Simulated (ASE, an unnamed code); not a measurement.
Al (fcc), crystal, target 300 K and zero pressure, in several runs:
- A: r2SCAN (plane waves, PAW; the unnamed code), 32 atoms, 3.4 ps, cutoff 500 eV, k-points: 2x2x2 mesh shifted by half a step, no spin polarisation or spin-orbit coupling
- B: the machine-learned potential CHGNet 0.3.0 (ASE), 108 atoms, 3.0 ps
- C: PBE (plane waves, PAW; the unnamed code), 108 atoms, 2.4 ps, cutoff 420 eV, k-points: one point, (1/4, 1/4, 1/4), no spin polarisation or spin-orbit coupling
Coordination counts bonds to each run's first minimum. On one frame of each DFT run, denser k-meshes moved the pressure by -0.35 to 0.13 GPa and the forces by up to 0.07 eV/Å rms.

```json
[
 {"quantity": "mean temperature", "A": "289 K", "B": "302 K", "C": "300 K"},
 {"quantity": "mean pressure", "A": "0.01 GPa", "B": "0.06 ± 0.01 GPa", "C": "-0.03 GPa"},
 {"quantity": "volume per atom", "A": "16.3 Å³", "B": "…", "C": "16.8 Å³"},
 {"quantity": "density", "A": "2.74 g/cm³", "B": "…", "C": "2.66 g/cm³"},
 {"quantity": "first peak of g(r)", "A": "2.83 Å, height 7.2", "B": "…", "C": "2.86 Å, height 7.0"},
 {"quantity": "coordination of Al", "A": "12.00 (12-fold 100 %)", "B": "…", "C": "12.00 (12-fold 100 %)"},
 {"quantity": "Al-Al-Al angle", "A": "mean 98°, spread 35°, most frequent near 58°", "B": "…", "C": "mean 98°, spread 35°, most frequent near 58°"},
 {"quantity": "state", "A": "no diffusion is seen within 3.4 ps, and the crystal keeps its order", "B": "…", "C": "no diffusion is seen within 2.4 ps, and the crystal keeps its order"},
 {"quantity": "mean vibrational (phonon) frequency", "A": "6.5 THz", "B": "…", "C": "6.1 THz"}
]
```

Q: Fill in the missing entries.

A: 
- volume per atom, B: 17.7 Å³
- density, B: 2.54 g/cm³
- first peak of g(r), B: 2.86 Å, height 4.4
- coordination of Al, B: 12.02 (12-fold 91 %, 13-fold 6 %, 11-fold 3 %)
- Al-Al-Al angle, B: mean 97°, spread 35°, most frequent near 58°
- state, B: no diffusion is seen within 3.0 ps, and the crystal keeps its order
- mean vibrational (phonon) frequency, B: 4.2 THz
